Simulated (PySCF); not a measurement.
C₅H₇N, SMILES C(/C#N)=C/CC. Atoms are numbered in the order given.

```xyz
13

C     -2.2798     0.6274     0.5402
C     -1.2667    -0.4227     0.0622
C     -0.3614     0.1044    -1.0062
C      0.9788     0.2110    -0.9349
C      1.7384    -0.1944     0.2082
N      2.3636    -0.5191     1.1321
H     -1.7683     1.4916     0.9916
H     -2.8978     0.9993    -0.2933
H     -2.9565     0.1994     1.2954
H     -0.6719    -0.7939     0.9112
H     -1.8150    -1.2912    -0.3469
H     -0.8426     0.4534    -1.9276
H      1.5511     0.6216    -1.7717
```
Charge 0, spin multiplicity 1.

Geometry: B3LYP-D3(BJ)/def2-SVP. One conformer was computed; it need not be the lowest.

All values below come from B3LYP-D3(BJ)/def2-SVP (PySCF 2.14.0).

No scaling factor is applied to the harmonic values.

```json
[
 {"mode": "1", "ν (cm⁻¹)": "53", "IR (km/mol)": "0.9", "moving atoms (share of kinetic energy)": "C 53 %, H 32 %, N 15 %"},
 {"mode": "2", "ν (cm⁻¹)": "145", "IR (km/mol)": "4.3", "moving atoms (share of kinetic energy)": "N 41 %, C 34 %, H 25 %"},
 {"mode": "3", "ν (cm⁻¹)": "216", "IR (km/mol)": "2.8", "moving atoms (share of kinetic energy)": "C 50 %, H 40 %, N 10 %"},
 {"mode": "4", "ν (cm⁻¹)": "246", "IR (km/mol)": "0.4", "moving atoms (share of kinetic energy)": "H 67 %, C 26 %"},
 {"mode": "5", "ν (cm⁻¹)": "368", "IR (km/mol)": "0.0", "moving atoms (share of kinetic energy)": "C 58 %, H 31 %, N 11 %"},
 {"mode": "6", "ν (cm⁻¹)": "396", "IR (km/mol)": "0.2", "moving atoms (share of kinetic energy)": "C 74 %, H 18 %"},
 {"mode": "7", "ν (cm⁻¹)": "579", "IR (km/mol)": "0.8", "moving atoms (share of kinetic energy)": "C 69 %, H 27 %"},
 {"mode": "8", "ν (cm⁻¹)": "669", "IR (km/mol)": "1.5", "moving atoms (share of kinetic energy)": "C 71 %, H 21 %, N 9 %"},
 {"mode": "9", "ν (cm⁻¹)": "765", "IR (km/mol)": "31.3", "moving atoms (share of kinetic energy)": "H 62 %, C 37 %"},
 {"mode": "10", "ν (cm⁻¹)": "807", "IR (km/mol)": "5.8", "moving atoms (share of kinetic energy)": "H 76 %, C 23 %"},
 {"mode": "11", "ν (cm⁻¹)": "871", "IR (km/mol)": "4.0", "moving atoms (share of kinetic energy)": "C 55 %, H 39 %"},
 {"mode": "12", "ν (cm⁻¹)": "968", "IR (km/mol)": "4.6", "moving atoms (share of kinetic energy)": "C 49 %, H 36 %, N 15 %"},
 {"mode": "13", "ν (cm⁻¹)": "1002", "IR (km/mol)": "0.9", "moving atoms (share of kinetic energy)": "H 82 %, C 18 %"},
 {"mode": "14", "ν (cm⁻¹)": "1033", "IR (km/mol)": "4.9", "moving atoms (share of kinetic energy)": "C 60 %, H 39 %"},
 {"mode": "15", "ν (cm⁻¹)": "1085", "IR (km/mol)": "2.7", "moving atoms (share of kinetic energy)": "H 53 %, C 47 %"},
 {"mode": "16", "ν (cm⁻¹)": "1133", "IR (km/mol)": "0.6", "moving atoms (share of kinetic energy)": "H 59 %, C 40 %"},
 {"mode": "17", "ν (cm⁻¹)": "1239", "IR (km/mol)": "0.6", "moving atoms (share of kinetic energy)": "H 81 %, C 19 %"},
 {"mode": "18", "ν (cm⁻¹)": "1281", "IR (km/mol)": "0.0", "moving atoms (share of kinetic energy)": "H 83 %, C 17 %"},
 {"mode": "19", "ν (cm⁻¹)": "1329", "IR (km/mol)": "2.6", "moving atoms (share of kinetic energy)": "H 72 %, C 28 %"},
 {"mode": "20", "ν (cm⁻¹)": "1396", "IR (km/mol)": "0.6", "moving atoms (share of kinetic energy)": "H 78 %, C 22 %"},
 {"mode": "21", "ν (cm⁻¹)": "1411", "IR (km/mol)": "0.5", "moving atoms (share of kinetic energy)": "H 64 %, C 35 %"},
 {"mode": "22", "ν (cm⁻¹)": "1458", "IR (km/mol)": "4.2", "moving atoms (share of kinetic energy)": "H 93 %"},
 {"mode": "23", "ν (cm⁻¹)": "1471", "IR (km/mol)": "6.3", "moving atoms (share of kinetic energy)": "H 97 %"},
 {"mode": "24", "ν (cm⁻¹)": "1481", "IR (km/mol)": "6.3", "moving atoms (share of kinetic energy)": "H 92 %, C 8 %"},
 {"mode": "25", "ν (cm⁻¹)": "1698", "IR (km/mol)": "16.7", "moving atoms (share of kinetic energy)": "C 93 %"},
 {"mode": "26", "ν (cm⁻¹)": "2353", "IR (km/mol)": "19.1", "moving atoms (share of kinetic energy)": "C 62 %, N 38 %"},
 {"mode": "27", "ν (cm⁻¹)": "3022", "IR (km/mol)": "12.9", "moving atoms (share of kinetic energy)": "H 94 %"},
 {"mode": "28", "ν (cm⁻¹)": "3032", "IR (km/mol)": "25.1", "moving atoms (share of kinetic energy)": "H 97 %"},
 {"mode": "29", "ν (cm⁻¹)": "3090", "IR (km/mol)": "0.4", "moving atoms (share of kinetic energy)": "H 91 %, C 9 %"},
 {"mode": "30", "ν (cm⁻¹)": "3115", "IR (km/mol)": "21.3", "moving atoms (share of kinetic energy)": "H 91 %, C 9 %"},
 {"mode": "31", "ν (cm⁻¹)": "3124", "IR (km/mol)": "18.0", "moving atoms (share of kinetic energy)": "H 90 %, C 10 %"},
 {"mode": "32", "ν (cm⁻¹)": "3152", "IR (km/mol)": "7.6", "moving atoms (share of kinetic energy)": "H 92 %"},
 {"mode": "33", "ν (cm⁻¹)": "3182", "IR (km/mol)": "2.4", "moving atoms (share of kinetic energy)": "H 91 %, C 9 %"}
]
```
